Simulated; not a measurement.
Input (B3LYP-D3(BJ)/def2-TZVP):

Input for the program:
```yaml
crystal:
  periodic: [false, false, false]
  atoms:
    - {symbol: Si, position_ang: [0.01845471, -0.04128911, 0.58625233]}
    - {symbol: Br, position_ang: [2.06741982, -0.29426771, -0.28442456]}
    - {symbol: Br, position_ang: [-0.78011692, 1.93744686, -0.09642651]}
    - {symbol: Br, position_ang: [-1.29391000, -1.64476836, -0.26536562]}
basis:
  gaussian:
    orbitals: def2-TZVP
hamiltonian:
  xc: b3lyp
  dispersion: d3bj
magnetization: {spin_polarized: true, initial_magnetization: 1}
relax: {f_tol: 0.002, max_steps: 150}
```

End of the output:

```
mean field: 0.72 GiB planned
mean field -218022.27735271 eV, -8012.1709119046 hartree, gradient 1.5e-5 eV, S^2 0.752807; 0 other end points of the search recorded, 0 dependent functions left out
the calculation of the forces begins
reference -218022.27760037 eV, -8012.1709210059 hartree; 60, 59 occupied and 121, 122 virtual orbitals, 1269 factors
relax step   3: F+E_penalty+E_count = -218022.66840988 eV  Δ(F+E_penalty+E_count) = -1.169e-3 eV  max|allowed force component| = 1.316e-2 eV/Å  Δτ_max = 0.0096 Å  (36 SCF iters, accepted)
these checks for a lower state are left out or cut short: starts, cluster_reference, orbital_swaps, neighbouring_geometries, increment
integrals: 0.20 GiB planned
1269 factors; integrals over basis functions are off by at most 2.3e-4 eV
0.22 GiB of the device are held for the grids
1.23 GiB of device memory are held for the factors and their scratch space
mean field: 0.71 GiB planned
mean field evaluation 32: about -218022.1893 eV, gradient 3.0e-1 eV
mean field -218022.27717018 eV, -8012.1709051968 hartree, gradient 1.7e-5 eV, S^2 0.752798; 0 other end points of the search recorded, 0 dependent functions left out
the calculation of the forces begins
reference -218022.27741779 eV, -8012.1709142965 hartree; 60, 59 occupied and 121, 122 virtual orbitals, 1269 factors
relax step   4: F+E_penalty+E_count = -218022.66842975 eV  Δ(F+E_penalty+E_count) = -1.986e-5 eV  max|allowed force component| = 1.565e-3 eV/Å  Δτ_max = 0.0011 Å  (26 SCF iters, accepted)
integrals: 0.20 GiB planned
1269 factors; integrals over basis functions are off by at most 2.3e-4 eV
0.22 GiB of the device are held for the grids
1.23 GiB of device memory are held for the factors and their scratch space
mean field: 0.71 GiB planned
mean field -218022.27717018 eV, -8012.1709051968 hartree, gradient 1.7e-5 eV, S^2 0.752798; 1 other end points of the search recorded, 0 dependent functions left out
the calculation of the forces begins
reference -218022.27741779 eV, -8012.1709142965 hartree; 60, 59 occupied and 121, 122 virtual orbitals, 1269 factors
Total energy: -218022.66867736 eV, -8012.1852928205 hartree
Atom 0 at     0.017214    -0.038525     0.531195 Å, force     0.000087    -0.000065     0.001565 eV/Å
Atom 1 at     2.088871    -0.298097    -0.266721 Å, force     0.000930    -0.000124    -0.000544 eV/Å
Atom 2 at    -0.787559     1.956061    -0.076901 Å, force    -0.000401     0.000896    -0.000468 eV/Å
Atom 3 at    -1.306678    -1.662317    -0.247537 Å, force    -0.000615    -0.000707    -0.000553 eV/Å
Dipole moment:     0.002733    -0.005336     0.104774 e Å
```

It need not be the lowest isomer of its formula.
